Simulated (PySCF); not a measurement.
Gas-phase reaction: 4 CH3SiH2 = 2 Si2H6 + C4H8 (isobutene)

Computed with PySCF and rigid-rotor harmonic-oscillator thermochemistry at 1 bar. † marks an energy on the PBE0/def2-TZVP geometry and frequencies; other levels use their own. MP2 freezes the core. 6-31G* has spherical d functions here. Open shells (unrestricted): CH3SiH2 (multiplicity 2); the rest are closed-shell singlets. CH3SiH2: computed as isolated molecules; such fragments, hydroxides, amides, oligomers or adducts are transient or little studied in the gas. MP2 isn't extrapolated to the basis-set limit.

HF/6-31G* gives ΔH°(298 K) = -300 kJ.

What do M06-2X/def2-TZVP†, ωB97M-V/def2-TZVP†, MP2/def2-TZVPP† give?

M06-2X/def2-TZVP†: -395 kJ; ωB97M-V/def2-TZVP†: -443 kJ; MP2/def2-TZVPP†: -414 kJ. For scale, ΔH°(298 K) is -300 kJ at this level, -443 kJ at ωB97M-V/def2-TZVP†, and runs from -468 to -291 kJ over the 18 levels computed († marks an energy on the PBE0/def2-TZVP geometry).
